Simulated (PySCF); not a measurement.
Gas-phase reaction: Sn(OH)2 ⇌ SnH2 + O2

Method: PySCF energies (xtb for GFN2) plus ideal-gas RRHO corrections (1 bar). † marks an energy on the PBE0/def2-TZVP geometry and frequencies; other levels use their own. MP2 and CCSD(T) freeze the core. Open shells (unrestricted): O2 (multiplicity 3); the rest are closed-shell singlets. GFN2 has no spin-polarisation term. Sn: scalar-relativistic def2 core potential, no spin-orbit coupling. Sn(OH)2, SnH2: computed as isolated molecules; such fragments, hydroxides, amides, oligomers or adducts are transient or little studied in the gas. MP2 isn't extrapolated to the basis-set limit; its ΔH°(298 K) is 565.2 kJ in def2-SVP and 650.2 kJ in def2-TZVPP. CCSD(T) isn't extrapolated to the basis-set limit; its ΔH°(298 K) is 528.7 kJ in def2-SVP and 603.7 kJ in def2-TZVPP. The harmonic model lacks anharmonicity and excited electronic states, which grow with temperature; levels with a mode under 35 cm⁻¹ are left out. Internal rotation in Sn(OH)2 is treated as a harmonic vibration of one conformer, which makes the entropy rough.

ΔH° and ΔS° at 298 K: CCSD(T)/def2-TZVPP† 604 kJ, 140 J/K; GFN2-xTB 767 kJ, 130 J/K; HF/def2-TZVP† 500 kJ, 140 J/K; MP2/def2-TZVPP† 650 kJ, 140 J/K; PBE/def2-SVP 524 kJ, 139 J/K.

Q: With the heat capacities included, give log10 K (1 bar) at 500, 600, 1000, 1400, 1600 K from CCSD(T)/def2-TZVPP†, GFN2-xTB, HF/def2-TZVP†, MP2/def2-TZVPP†, PBE/def2-SVP.

A: 
| T (K) | CCSD(T)/def2-TZVPP† | GFN2-xTB | HF/def2-TZVP† | MP2/def2-TZVPP† | PBE/def2-SVP |
|---|---|---|---|---|---|
| 500 | -55.8 | -73.4 | -45.0 | -60.7 | -47.6 |
| 600 | -45.4 | -60.1 | -36.4 | -49.4 | -38.5 |
| 1000 | -24.5 | -33.6 | -19.1 | -26.9 | -20.4 |
| 1400 | -15.6 | -22.2 | -11.7 | -17.3 | -12.6 |
| 1600 | -12.8 | -18.7 | -9.4 | -14.3 | -10.2 |
